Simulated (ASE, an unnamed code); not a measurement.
A thermal frame of Be, cell Be96, held well above this temperature first [in the CHGNet run: it was liquid; mean temperature 1669 K (target 1680 K); density 1.71 g/cm³, volume +8 % from the start crystal's], from MD with the machine-learned potential CHGNet 0.3.0 in ASE at 1680 K. The numbers are results of PBE (plane waves, PAW; the unnamed code), not measurements.

```
Quantity                                           Value
-----------------  -------------------------------------
plane-wave cutoff                                 420 eV
k-points                      one point, (1/4, 1/4, 1/4)
Fermi-Dirac width                               0.145 eV
spin               not polarised; no spin-orbit coupling
```

A check of the k-sampling: on the last frame of the same run a denser mesh moved the PBE forces by 0.067 eV/Å rms, the static pressure by -0.01 GPa and the free energy by -5 meV/atom.

```
CELL_PARAMETERS angstrom
      9.38689     0.00000     0.00000
      0.00000     8.12928     0.00000
      0.00000     0.00000    11.00602
ATOMIC_POSITIONS crystal
  Be 0.88550 0.62484 0.37134
  Be 0.68893 0.72555 0.31231
  Be 0.20968 0.09615 0.26633
  Be 0.05316 0.56371 0.97783
  Be 0.10331 0.77923 0.33046
  Be 0.37380 0.96522 0.38670
  Be 0.56406 0.82010 0.44603
  Be 0.61323 0.19364 0.22728
  Be 0.52786 0.46485 0.74659
  Be 0.06025 0.31366 0.41226
  Be 0.35448 0.35764 0.15401
  Be 0.18472 0.73166 0.68548
  Be 0.02379 0.54615 0.21413
  Be 0.93219 0.82224 0.04299
  Be 0.82068 0.62087 0.05031
  Be 0.20203 0.99949 0.03743
  Be 0.92910 0.30902 0.86499
  Be 0.82605 0.02758 0.12988
  Be 0.99900 0.70900 0.51525
  Be 0.10984 0.52547 0.37065
  Be 0.87376 0.18153 0.72562
  Be 0.08521 0.17771 0.76756
  Be 0.12579 0.56805 0.80485
  Be 0.21467 0.94213 0.82125
  Be 0.60023 0.08352 0.05099
  Be 0.40994 0.46824 0.98121
  Be 0.05254 0.97531 0.18661
  Be 0.35382 0.67957 0.85681
  Be 0.49408 0.41296 0.52397
  Be 0.10053 0.48183 0.57084
  Be 0.37620 0.81656 0.60911
  Be 0.19215 0.87454 0.51459
  Be 0.54473 0.27702 0.89084
  Be 0.38243 0.63987 0.47957
  Be 0.37368 0.20961 0.01074
  Be 0.44742 0.97634 0.71179
  Be 0.43337 0.19937 0.33471
  Be 0.23320 0.49213 0.04321
  Be 0.38402 0.07825 0.18149
  Be 0.13692 0.74108 0.12362
  Be 0.36442 0.56519 0.64463
  Be 0.16042 0.78281 0.93375
  Be 0.32522 0.41203 0.36836
  Be 0.26585 0.20127 0.46024
  Be 0.53080 0.20221 0.70489
  Be 0.99739 0.96732 0.60908
  Be 0.28763 0.30489 0.67043
  Be 0.50599 0.59567 0.33679
  Be 0.65226 0.36257 0.07416
  Be 0.32095 0.17098 0.83019
  Be 0.13829 0.21340 0.08708
  Be 0.37181 0.77441 0.07436
  Be 0.92197 0.37236 0.07357
  Be 0.22291 0.04263 0.64244
  Be 0.70503 0.55894 0.44174
  Be 0.61318 0.38632 0.31193
  Be 0.70483 0.31356 0.75503
  Be 0.56684 0.65885 0.58278
  Be 0.74108 0.33254 0.56333
  Be 0.97160 0.22555 0.21955
  Be 0.15965 0.36760 0.22594
  Be 0.45149 0.91489 0.92179
  Be 0.60171 0.83106 0.11767
  Be 0.47613 0.56579 0.14822
  Be 0.77136 0.79652 0.57770
  Be 0.43492 0.12595 0.54554
  Be 0.89132 0.85610 0.26151
  Be 0.58165 0.96560 0.26311
  Be 0.58729 0.67446 0.98332
  Be 0.57990 0.93942 0.59405
  Be 0.66900 0.04248 0.84397
  Be 0.98779 0.73235 0.69567
  Be 0.16685 0.32107 0.93396
  Be 0.79323 0.03345 0.57630
  Be 0.59317 0.77419 0.77339
  Be 0.77696 0.90445 0.95229
  Be 0.83729 0.89268 0.42604
  Be 0.65097 0.13162 0.45814
  Be 0.81852 0.90934 0.72319
  Be 0.97154 0.08592 0.99344
  Be 0.76366 0.21253 0.94476
  Be 0.00528 0.90694 0.85001
  Be 0.82901 0.37202 0.38811
  Be 0.09489 0.23698 0.59207
  Be 0.94138 0.40790 0.71664
  Be 0.67669 0.49017 0.87384
  Be 0.41607 0.78399 0.25829
  Be 0.81909 0.08571 0.31256
  Be 0.90483 0.47466 0.52080
  Be 0.27583 0.58033 0.24492
  Be 0.92233 0.17001 0.48286
  Be 0.78602 0.51535 0.21626
  Be 0.76869 0.59082 0.66783
  Be 0.06237 0.05248 0.41150
  Be 0.85719 0.65299 0.87030
  Be 0.34094 0.41286 0.84494
```

Q: Give the forces on all atoms (eV/Å), the static pressure (no kinetic part).

A: 
| atom | Fx Fy Fz |
|---|---|
| Be1 | 1.311 1.149 -1.300 |
| Be2 | 0.073 1.127 -1.957 |
| Be3 | -0.581 1.280 1.346 |
| Be4 | -2.392 0.663 0.781 |
| Be5 | -0.193 0.455 -0.030 |
| Be6 | -0.690 0.515 0.533 |
| Be7 | -0.541 -0.498 -1.732 |
| Be8 | 0.937 -0.548 -1.360 |
| Be9 | -0.118 0.690 -0.944 |
| Be10 | 0.492 -1.102 -0.308 |
| Be11 | 0.748 -1.010 1.677 |
| Be12 | 1.918 0.932 -1.143 |
| Be13 | -2.065 0.786 -1.488 |
| Be14 | 2.772 0.598 0.286 |
| Be15 | -1.302 -1.207 0.007 |
| Be16 | 0.924 -1.165 -0.771 |
| Be17 | 0.786 0.579 2.886 |
| Be18 | -1.175 0.562 -0.058 |
| Be19 | 0.614 1.246 -0.880 |
| Be20 | 0.450 1.805 1.572 |
| Be21 | -0.245 -2.919 -1.310 |
| Be22 | 1.073 -0.280 0.791 |
| Be23 | 0.042 -0.785 0.092 |
| Be24 | 1.840 0.934 -0.645 |
| Be25 | 0.078 0.242 -0.519 |
| Be26 | 5.268 0.773 2.375 |
| Be27 | -0.823 0.076 -0.951 |
| Be28 | 0.798 -0.317 -0.438 |
| Be29 | -0.108 -0.783 -0.558 |
| Be30 | 2.396 0.870 1.206 |
| Be31 | 0.590 -0.149 -1.036 |
| Be32 | -0.412 -0.818 -1.378 |
| Be33 | 0.289 -0.337 0.125 |
| Be34 | -1.735 0.938 -1.566 |
| Be35 | -0.573 -0.431 -0.650 |
| Be36 | -1.483 1.546 4.008 |
| Be37 | 0.470 0.234 0.988 |
| Be38 | -0.993 1.394 1.624 |
| Be39 | 1.953 -1.372 -1.682 |
| Be40 | 0.618 0.369 0.121 |
| Be41 | -1.031 -0.725 1.786 |
| Be42 | 0.239 -1.731 1.656 |
| Be43 | 0.242 0.672 0.332 |
| Be44 | -1.213 -0.709 0.000 |
| Be45 | -0.406 0.192 -1.052 |
| Be46 | 0.422 0.407 0.220 |
| Be47 | 0.553 0.229 -0.963 |
| Be48 | -0.129 -1.199 1.219 |
| Be49 | -0.449 1.035 0.214 |
| Be50 | 0.115 -1.487 -0.746 |
| Be51 | 0.244 0.136 2.212 |
| Be52 | -0.454 -0.417 -1.042 |
| Be53 | -0.232 -0.407 -1.065 |
| Be54 | 1.065 0.560 0.962 |
| Be55 | -1.160 -0.436 1.559 |
| Be56 | -0.799 1.062 0.636 |
| Be57 | 1.020 0.382 0.832 |
| Be58 | -0.164 0.007 0.984 |
| Be59 | -0.635 -0.667 0.924 |
| Be60 | 0.574 0.163 0.974 |
| Be61 | 0.496 -0.505 1.528 |
| Be62 | -0.020 0.818 -0.288 |
| Be63 | 0.240 -0.495 -0.034 |
| Be64 | 1.368 0.889 0.090 |
| Be65 | -0.651 -1.529 -1.185 |
| Be66 | 0.342 -0.591 0.205 |
| Be67 | -0.321 -1.966 -1.603 |
| Be68 | 0.541 0.015 1.629 |
| Be69 | -0.801 -0.390 -0.952 |
| Be70 | 1.715 0.312 0.768 |
| Be71 | -2.087 0.530 -2.323 |
| Be72 | -2.582 -1.501 0.926 |
| Be73 | -1.172 -0.740 -1.758 |
| Be74 | -1.131 1.192 0.290 |
| Be75 | 0.112 -0.164 0.195 |
| Be76 | -0.744 0.045 0.001 |
| Be77 | 0.455 0.057 0.152 |
| Be78 | -0.615 -0.173 -1.768 |
| Be79 | -0.010 -0.578 2.954 |
| Be80 | 0.399 1.181 -0.450 |
| Be81 | -0.524 0.040 1.063 |
| Be82 | -1.347 0.032 -0.771 |
| Be83 | -0.319 -1.680 -2.437 |
| Be84 | -1.023 -0.770 -0.873 |
| Be85 | 0.138 1.758 -2.416 |
| Be86 | 1.072 0.747 1.703 |
| Be87 | 0.642 0.605 -0.093 |
| Be88 | -0.167 0.574 0.315 |
| Be89 | 0.803 0.411 1.143 |
| Be90 | -0.237 1.163 -0.747 |
| Be91 | -3.411 1.264 0.863 |
| Be92 | -0.472 -0.748 0.518 |
| Be93 | -0.456 -1.253 1.280 |
| Be94 | 1.331 -1.735 -0.979 |
| Be95 | 0.921 0.858 -0.977 |
| Be96 | -1.300 -0.784 -3.324 |
- static pressure (no kinetic part) = 3.68 GPa
